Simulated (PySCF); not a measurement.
Gas-phase reaction: 2 MgClF + Cl2 ⇌ 2 MgCl2 + 2 F

Computed with PySCF and rigid-rotor harmonic-oscillator thermochemistry at 1 bar. Table values come from the NASA 1993 polynomials. † marks an energy on the PBE0/def2-TZVP geometry and frequencies; other levels use their own. CCSD(T) freezes the core. 6-31G* has spherical d functions here. Open shells (unrestricted): F (multiplicity 2, electronic degeneracy 6); the rest are closed-shell singlets. Spin-orbit splitting is ignored; it lowers the true energy and changes the entropy of F. B3LYP is the form with VWN-RPA correlation. For Mg the outer core is correlated in a valence basis, which is rough. For this reaction the table lies outside the span of B3LYP, CCSD(T), M06-2X, MP2, PBE0, r2SCAN, ωB97M-V, ωB97X-V in their largest bases here; which side is off was not settled. CCSD(T) isn't extrapolated to the basis-set limit; its ΔH°(298 K) is 405.4 kJ in def2-SVP and 452.8 kJ in def2-TZVPP. The harmonic model lacks anharmonicity and excited electronic states, which grow with temperature; levels with a mode under 35 cm⁻¹ are left out. Soft modes under 120 cm⁻¹ make the harmonic entropy rough for MgCl2. The table's entry may be an old estimate for MgClF, MgCl2 (not checked at source).

log10 K (1 bar standard state):

```csv
T (K),table,B3LYP/6-31G*,B3LYP/def2-TZVP†,CCSD(T)/def2-SVP†
600,-38.2,-34.7,-35.4,-29.3
800,-26.9,-24.5,-25.0,-20.4
1000,-20.1,-18.3,-18.7,-15.1
1600,-9.8,-9.1,-9.3,-7.0
1800,-7.8,-7.4,-7.5,-5.5
```
Ten kJ in ΔG° is worth 0.87 decades in K at 600 K and 0.29 at 1800 K.
